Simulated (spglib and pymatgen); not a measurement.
Space group R-3m, hexagonal axes (No. 166); a = b = 4.216 Å, c = 23.176 Å, α = β = 90.00°, γ = 120.00°

```
atom  site  symmetry       x       y       z
----  ----  --------  ------  ------  ------
Gd      3b       -3m  0.0000  0.0000  0.5000
Tl      3a       -3m  0.0000  0.0000  0.0000
Se      6c        3m  0.0000  0.0000  0.2353
```

In the conventional cell, repeated periodically, the Gd atom at (0.0000, 0.0000, 0.5000) of the first cell is removed; no atom relaxes.

Task: What space group results, and how do the sites split?

Result: Trigonal, point group -3m (order 12, from 12), Pearson symbol hP11. Sites in one of the equivalent settings:

Space group P-3m1 (No. 164); a = 4.216 Å, b = 4.216 Å, c = 23.176 Å, α = 90.00°, β = 90.00°, γ = 120.00°

| atom | site | symmetry | x | y | z |
|---|---|---|---|---|---|
| Gd | 2d | 3m. | 0.3333 | 0.6667 | 0.1667 |
| Tl | 1a | -3m. | 0.0000 | 0.0000 | 0.0000 |
| Se | 2c | 3m. | 0.0000 | 0.0000 | 0.2353 |
| Se | 2d | 3m. | 0.6667 | 0.3333 | 0.0980 |
| Tl | 2d | 3m. | 0.6667 | 0.3333 | 0.3333 |
| Se | 2d | 3m. | 0.3333 | 0.6667 | 0.4313 |

Coordinates from mp-569393 of the Materials Project (computed, not measured). Worked out with spglib and pymatgen to 0.01 Å.
